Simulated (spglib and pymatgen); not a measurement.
```yaml
crystal:
  lattice:
    - [4.00292, 0.00000, 0.00000]
    - [0.00000, 4.00292, 0.00000]
    - [0.00000, 0.00000, 7.59417]
  atoms:
    - { symbol: Tm, position: [0.00000, 0.50000, 0.34745] }
    - { symbol: Tm, position: [0.50000, 0.00000, 0.65255] }
    - { symbol: Ti, position: [0.50000, 0.50000, 0.00000] }
    - { symbol: Ti, position: [0.00000, 0.00000, 0.00000] }
    - { symbol: Ge, position: [0.50000, 0.00000, 0.24809] }
    - { symbol: Ge, position: [0.00000, 0.50000, 0.75191] }
```

Question: Determine the space group and list the independent atoms.

Answer: Tetragonal, point group 4/mmm, Pearson symbol tP6; the primitive cell holds 6 atoms. Sites, in one of the equivalent choices of origin:

Space group P4/nmm, origin choice 1 (No. 129); a = 4.003 Å, b = 4.003 Å, c = 7.594 Å, α = 90.00°, β = 90.00°, γ = 90.00°

```
atom  site  symmetry       x       y       z
----  ----  --------  ------  ------  ------
Tm      2c       4mm  0.0000  0.5000  0.3474
Ti      2a      -4m2  0.0000  0.0000  0.0000
Ge      2c       4mm  0.5000  0.0000  0.2481
```

The structure is the DFT-relaxed one (GGA, GGA+U or r2SCAN) of Materials Project entry mp-15293. Analysis: spglib and pymatgen, 0.01 Å.
